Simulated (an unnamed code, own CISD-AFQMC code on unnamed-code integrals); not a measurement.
H2B2O, SMILES `BB=O` (charge 0, multiplicity 1).

Cartesian coordinates (Å):
```xyz
5

B     -0.6277     0.0074     0.3969
B      0.9393    -0.0111    -0.1734
O      2.0707    -0.0244    -0.5855
H     -1.2100    -1.0098     0.5831
H     -1.1722     1.0378     0.6207
```
Charge 0, spin multiplicity 1.

Frozen-core correlation energies in cc-pVDZ at a geometry from B3LYP-D3(BJ)/def2-TZVP, on an HF energy of -125.42325 Ha (<S^2> = 0.00). Wave-function levels are from the unnamed code, the walk from an own CISD-AFQMC code on the unnamed code integrals (time step 0.005/Ha, trial state from CCSD amplitudes, largest double 0.05).

```json
[
 {"level": "MP2", "correlation energy (mHa)": "-339.7"},
 {"level": "CCSD", "correlation energy (mHa)": "-361.6"},
 {"level": "CCSD(T)", "correlation energy (mHa)": "-373.4"},
 {"level": "CCSDT(Q)", "correlation energy (mHa)": "-375.6"}
]
```

Q: What correlation energy does phaseless AFQMC give, and where does it lie among these levels?

A: -374.8 ± 0.4 mHa (one standard error). AFQMC minus each level: MP2 -35.1 mHa, CCSD -13.1 mHa, CCSD(T) -1.4 mHa, CCSDT(Q) +0.8 mHa.
